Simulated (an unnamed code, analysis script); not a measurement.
Computed results, one entry a study.

### Zigzag Ni chain, bond 2.282 Å: which texture of moments is lowest

The cell holds 4 atoms: 4 Ni. Its edges and angles: a = 12.000 Å, b = 12.000 Å, c = 5.477 Å, α = 90.0°, β = 90.0°, γ = 90.0°. It derives from Ni. An idealised lattice of chosen spacing, in vacuum. Vacuum lies along a and b. The structure's axis is c.

```xyz
4
Lattice="12.0000 0.0000 0.0000 0.0000 12.0000 0.0000 0.0000 0.0000 5.4768" Properties=species:S:1:pos:R:3
Ni    5.0872    6.0000    0.0000
Ni    5.0872    6.0000    2.7384
Ni    6.9128    6.0000    1.3692
Ni    6.9128    6.0000    4.1076
```

- method: PBE, PAW set soft_1; spinors, patterns of moment directions started one by one (and 2 further levels or steps)
- program: the unnamed code and analysis script 1
- settings of one run: cutoff 420 eV, 1×1×20 k-mesh, Fermi-Dirac occupations, smearing width 0.05 eV, patterns started 7
- notes: Without spin–orbit coupling only the angles between moments count. Only the listed patterns were tried. The cell was taken as built, with atoms unrelaxed. In doubt: the program’s search for lower states was switched off, so a lower magnetic state than those reached may exist.
- lowest state found: ferromagnetic
- mean cosine between nearest magnetic neighbours there: 1.0
- net moment of the lowest state: 4.07 μB a cell
- mean moment in the lowest state: 0.957 μB

The lowest state found is ferromagnetic, reached from the start «random 1», 73.5 meV a magnetic atom under the next one (antiferromagnetic). 3 of the 7 converged starts end within 0.1 meV of the lowest.

Measured cost of this study's runs, whether or not they are used above (unnamed code, Ni, 4 atoms, cutoff 420 eV), on shared hosts:

| run | level | k-mesh | hardware | runs | wall time |
| --- | --- | --- | --- | --- | --- |
| SCF | PBE, spin-polarised | 1×1×6 | 4 threads of Arm Neoverse V1 | 1 | 11 s |
| SCF, from a saved state | PBE, spin-polarised | 1×1×20 | 4 threads of Arm Neoverse V1 | 1 | 14 s |
| SCF | PBE, noncollinear | 1×1×20 | 2 threads of Arm Neoverse V1 | 7 | 2.4 to 30 min each |

Each time is that of one step. Some steps read the files of earlier runs, which need not all be listed here.

[Logs and program files are shortened in this print: banners, set-up blocks, solver, clock and traceback lines can be left out without a mark of their own.]

[Logs are printed without paths, hosts, clocks, repeated set-up lines and the standing remarks that a program may print on its own settings, such as how far it seeks lower states.]

[Hosts, paths, dates, database ids (printed as entryN), source tags and the programs' standing remarks are cut or masked in the printed files.]
